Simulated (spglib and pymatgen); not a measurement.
A powder of YCrO₄ is tetragonal.

Simulated powder pattern, Cu Kα, λ = 1.54184 Å (kinematic, ideal powder, no thermal factors, no anomalous dispersion; the 18 strongest lines at most, above 1 %, up to 2θ = 90°):

| 2θ (°) | I/Imax (%) |
|---|---|
| 18.90 | 7.3 |
| 25.04 | 100 |
| 33.77 | 62 |
| 35.71 | 16 |
| 38.34 | 5.2 |
| 40.70 | 9.3 |
| 45.36 | 5.5 |
| 48.39 | 6.2 |
| 49.96 | 56 |
| 51.39 | 16 |
| 57.99 | 11 |
| 62.91 | 17 |
| 65.21 | 10 |
| 71.02 | 9.4 |
| 74.49 | 11 |
| 85.45 | 10.0 |
| 86.55 | 5.0 |
| 87.52 | 10 |

What lattice and cell parameters give these lines?

Centring I, a = b = 7.1124 Å, c = 6.2506 Å, α = β = γ = 90.00°. Lines: 18.90° (101), 25.04° (200), 33.77° (112), 35.71° (220), 38.34° (202), 40.70° (301), 45.36° (103), 48.39° (321), 49.96° (312), 51.39° (400), 57.99° (420), 62.91° (332), 65.21° (204), 71.02° (224), 74.49° (512), 85.45° (532), 86.55° (620), 87.52° (424). The structure behind the pattern has space group I4₁/amd, origin choice 1 (No. 141); the lines alone need not fix it.

Coordinates from mp-18825 of the Materials Project (computed, not measured). (spglib and pymatgen; tolerance 0.01 Å.)
